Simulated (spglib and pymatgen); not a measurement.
The cell below is in an arbitrary setting: basis, origin, orientation and order of atoms are not standard.

```
TiAsPd
1.0
   -2.16895    11.84807     0.09389
    2.49232    -5.02168    -3.47232
   -3.33758    -1.84815     0.27720
As Pd Ti
3 3 3
Direct
  0.02648   0.20497   0.83091
  0.35981   0.20497   0.16424
  0.69314   0.20497   0.99757
  0.95531   0.72931   0.75974
  0.69314   0.94280   0.49757
  0.43097   0.94280   0.23540
  0.28723   0.39315   0.59166
  0.69314   0.61088   0.99757
  0.09905   0.61088   0.40348
```

**Question.** Find the space group, the conventional cell and the occupied Wyckoff positions.

**Answer.** Hexagonal, point group -6m2, Pearson symbol hP9; the primitive cell holds 9 atoms. Sites, in one of the equivalent choices of origin:

Space group P-62m (No. 189); a = b = 6.5944 Å, c = 3.8252 Å, α = β = 90.00°, γ = 120.00°

```
atom  site  symmetry       x       y       z
----  ----  --------  ------  ------  ------
Ti      3f       m2m  0.0000  0.5941  0.0000
As      2d      -6..  0.3333  0.6667  0.5000
As      1a      -62m  0.0000  0.0000  0.0000
Pd      3g       m2m  0.7378  0.7378  0.5000
```

The structure is the DFT-relaxed one (GGA, GGA+U or r2SCAN) of Materials Project entry mp-1206921. (spglib and pymatgen; tolerance 0.01 Å.)
